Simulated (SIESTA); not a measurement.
A self-consistent single point of a (100) slab of TiC (cut from a parent of space group no. 225; 8 atoms in the cell) with SIESTA.

Method of the run: GGA PBE, numerical atomic orbitals TZP, PseudoDojo PBE standard norm-conserving potentials (rewritten from UPF to PSML) (SIESTA).

The change in words: vacuum of 6 angstrom (first run: 14 Å); Slab.DipoleCorrection: default → vacuum. Reference geometry:
```yaml
crystal:
  lattice:
    - [3.05259, 0.00000, 0.00000]
    - [-3.05259, 3.05259, 0.00000]
    - [0.00000, 0.00000, 20.47550]
  atoms:
    - { symbol: C, position: [0.00000, 0.00000, 0.34187] }
    - { symbol: C, position: [0.00000, 0.50000, 0.44729] }
    - { symbol: C, position: [0.00000, 0.00000, 0.55271] }
    - { symbol: C, position: [0.00000, 0.50000, 0.65813] }
    - { symbol: Ti, position: [0.00000, 0.00000, 0.44729] }
    - { symbol: Ti, position: [0.00000, 0.50000, 0.34187] }
    - { symbol: Ti, position: [0.00000, 0.00000, 0.65813] }
    - { symbol: Ti, position: [0.00000, 0.50000, 0.55271] }
```

Reference input (self-consistent single point, DFT, GGA PBE, numerical atomic orbitals TZP, PseudoDojo PBE standard norm-conserving potentials (rewritten from UPF to PSML)): XC.functional = GGA; XC.authors = PBE; potentials = PseudoDojo PBE standard; PAO.BasisSize = TZP; PAO.EnergyShift = 0.005 Ry; MeshCutoff = 300 Ry; kgrid.MonkhorstPack = 7 7 1; OccupationFunction = FD; ElectronicTemperature = 0.1 eV; MaxSCFIterations = 150; SCF.Mixer.Method = Pulay; SCF.Mixer.Weight = 0.25. This run's input differs from it in these lines:

```diff
@@ -14,3 +14,3 @@
     -3.052587000    3.052587000    0.000000000
-     0.000000000    0.000000000   20.475498000
+     0.000000000    0.000000000   12.475499000
 %endblock LatticeVectors
@@ -18,10 +18,10 @@
 %block AtomicCoordinatesAndAtomicSpecies
-     0.000000000    0.000000000   13.228081837  1
-    -2.884276701    2.884276701   17.307068005  1
-     0.000000000    0.000000000   21.386015480  1
-    -2.884276701    2.884276701   25.465001648  1
-     0.000000000    0.000000000   17.307068005  2
-    -2.884276701    2.884276701   13.228081837  2
-     0.000000000    0.000000000   25.465001648  2
-    -2.884276701    2.884276701   21.386015480  2
+     0.000000000    0.000000000    5.669170286  1
+    -2.884276701    2.884276701    9.748164605  1
+     0.000000000    0.000000000   13.827111773  1
+    -2.884276701    2.884276701   17.906106092  1
+     0.000000000    0.000000000    9.748164605  2
+    -2.884276701    2.884276701    5.669170286  2
+     0.000000000    0.000000000   17.906106092  2
+    -2.884276701    2.884276701   13.827111773  2
 %endblock AtomicCoordinatesAndAtomicSpecies
@@ -40,2 +40,3 @@
 ElectronicTemperature        0.1 eV
+Slab.DipoleCorrection        vacuum
```

Output (repeated stretches shortened):

```
        iscf     Eharris(eV)        E_KS(eV)     FreeEng(eV)     dDmax    Ef(eV) dHmax(eV)
   scf:    1    -6958.710808    -7081.623589    -7081.632010  1.833658 -7.420560 14.620034
   scf:    2    -7103.697268    -7113.937229    -7113.988154  0.336868 -6.765922  9.572982
   scf:    3    -7102.071597    -7115.489076    -7115.548048  0.150595 -6.838747  8.709089
   scf:    4    -7119.830941    -7118.886803    -7118.936073  0.092660 -6.749312  1.139169
   scf:    5    -7118.974753    -7118.979630    -7119.030770  0.035086 -6.690209  0.267978
   [... 9 lines left out ...]
   scf:   15    -7118.993750    -7118.993749    -7119.044640  0.000043 -6.639980  0.000034
   scf:   16    -7118.993750    -7118.993749    -7119.044640  0.000019 -6.639982  0.000021
   scf:   17    -7118.993750    -7118.993750    -7119.044640  0.000020 -6.639988  0.000007
   scf:   18    -7118.993750    -7118.993750    -7119.044640  0.000002 -6.639989  0.000005
SCF Convergence by DM+H criterion
max |DM_out - DM_in|         :     0.0000019444
max |H_out - H_in|      (eV) :     0.0000051913
SCF cycle converged after 18 iterations

Using DM_out to compute the final energy and forces

siesta: E_KS(eV) =            -7118.9937

siesta: E_KS - E_eggbox =     -7118.9937

siesta: Atomic forces (eV/Ang):
     1   -0.000000    0.000000   -1.064523
     2    0.000000   -0.000000   -0.502078
     3   -0.000000    0.000000    0.502078
     4   -0.000000    0.000000    1.064523
     5    0.000000    0.000000    0.194034
     6   -0.000000    0.000000    1.410385
     7    0.000000   -0.000000   -1.410385
     8   -0.000000   -0.000000   -0.194034
   Tot   -0.000000    0.000000    0.000000
   Max    1.410385
   Res    0.533239    sqrt( Sum f_i^2 / 3N )
   Max    1.410385    constrained

   [... lines left out ...]
siesta: FreeEng =     -7119.044640
   [... lines left out ...]
siesta:     0.029920   -0.000215    0.000000
siesta:    -0.000215    0.029898    0.000000
siesta:    -0.000000    0.000000    0.014227

siesta: Cell volume =        116.250285 Ang**3

siesta: Pressure (static):
siesta:                Solid            Molecule  Units
siesta:          -0.00026882         -0.00021964  Ry/Bohr**3
siesta:          -0.02468171         -0.02016638  eV/Ang**3
siesta:         -39.54445709        -32.31011041  kBar
```

The run converged in 18 iterations. Against the reference run the free energy hardly moves (within 1 meV/atom) and the largest force goes from 1.385 to 1.410 eV/Å.

The starting cell has typed, rounded lattice constants, without a prior relaxation at this level. The slab is cut from that crystal, and its faces are unrelaxed. Its lattice was rescaled by up to half a per cent. Spin polarisation is off. Values carry the incompleteness of an atom-centred basis. Forces in this geometry exceed 1 eV/Å.

Cost on one core of a shared machine: roughly 90 s.
